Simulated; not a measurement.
Input for the program: R-BLYP/def2-TZVPPD on PH3 (SMILES P). Files ending in .json are basis or fitting sets from the Basis Set Exchange.

Input for the program:
```yaml
crystal:
  periodic: [false, false, false]
  atoms:
    - {symbol: P, position_ang: [-0.42108893, 0.09915335, 0.32329410]}
    - {symbol: H, position_ang: [-1.76833020, 0.27508622, -0.07530665]}
    - {symbol: H, position_ang: [0.04392685, 1.26213549, -0.33703987]}
    - {symbol: H, position_ang: [-0.10115454, -0.77226859, -0.74561368]}
basis:
  gaussian:
    orbitals: def2-TZVPPD.json
hamiltonian:
  xc: {name: BLYP}
scf: {lower_state_search: off}
```

It printed:

```
Functional definition: BLYP
[...]
these checks for a lower state are left out or cut short: stability, starts, cluster_reference, orbital_swaps, neighbouring_geometries, increment
integrals: 0.02 GiB planned
493 factors; their error is unknown
mean field: 0.19 GiB planned
mean field evaluation 1: about -9336.3862 eV, gradient 1.7e1 eV
mean field evaluation 2: about -9336.6441 eV, gradient 1.7e1 eV
mean field evaluation 4: about -9337.4412 eV, gradient 7.2e-1 eV
mean field evaluation 8: about -9337.4225 eV, gradient 5.2e-3 eV
mean field -9337.42248851 eV, -343.1439473204 hartree, gradient 3.8e-6 eV, S^2 0.000000; 0 other end points of the search recorded, 0 dependent functions left out
reference -9337.42274839 eV, -343.1439568707 hartree; 9, 9 occupied and 90, 90 virtual orbitals, 493 factors
Total energy: -9337.42274839 eV, -343.1439568707 hartree
Checks for a lower state left out: stability, starts, cluster_reference, orbital_swaps, neighbouring_geometries, increment
```

Self-consistency was reached.

Cost: about 0.26 core-seconds (a rough figure).
